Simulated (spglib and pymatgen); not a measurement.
# Na$_{3}$(GePt)$_{4}$ in I-43m

Space group I-43m (No. 217); a = b = c = 7.635 Å, α = β = γ = 90.00°

```json
[
 {"atom": "Na", "site": "6b", "symmetry": "-42.m", "x": "0.0000", "y": "0.0000", "z": "0.5000"},
 {"atom": "Ge", "site": "8c", "symmetry": ".3m", "x": "0.3163", "y": "0.3163", "z": "0.3163"},
 {"atom": "Pt", "site": "8c", "symmetry": ".3m", "x": "0.1387", "y": "0.1387", "z": "0.1387"}
]
```

### Question
Describe the stacking of atomic layers parallel to (211) and the surface mesh of an ideal cut.

### Answer
Surface mesh 6.613 Å × 10.798 Å, angle 90.0°, area 71.40 Å². The stacking repeats (up to a lateral shift) every 3.117 Å. Layers (atoms within 0.1 Å grouped), per mesh:

| layer | height (Å) | atoms | gap to next (Å) |
|---|---|---|---|
| 1 | 0.00 | Ge Pt Na | 0.83 |
| 2 | 0.83 | Ge | 0.32 |
| 3 | 1.15 | Ge2 | 0.41 |
| 4 | 1.56 | Na2 | 0.17 |
| 5 | 1.73 | Pt | 0.52 |
| 6 | 2.25 | Pt2 | 0.86 |

Coordinates from mp-21199 of the Materials Project (computed, not measured). By spglib and pymatgen, symprec 0.01 Å.
